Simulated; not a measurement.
Cu2Te: cubic, a = 6.1772 Å, b = 6.1772 Å, c = 6.1772 Å, α = 90.00°, β = 90.00°, γ = 90.00°.

### Question
Compute d for (-2 3 0) and (112) and their interplanar angle.

### Answer
d(-2 3 0) = 1.713 Å, d(112) = 2.522 Å, angle between normals 83.5°; both lie in the zone [6 4 -5].

### Question
Give the spacings of the planes (223) and (3 2 -1) and the angle between them.

### Answer
d(223) = 1.498 Å, d(3 2 -1) = 1.651 Å, angle between normals 63.0°; both lie in the zone [-8 11 -2].

### Question
Give the spacings of the planes (-1 3 3) and (3 -2 3) and the angle between them.

### Answer
d(-1 3 3) = 1.417 Å, d(3 -2 3) = 1.317 Å, angle between normals 90.0°; both lie in the zone [15 12 -7].

Relaxed structure: HSE06, not spin-polarised, no dispersion term. This is a model phase: the elements were set into a structure type, and it need not exist. (spglib and pymatgen; tolerance 0.01 Å.)
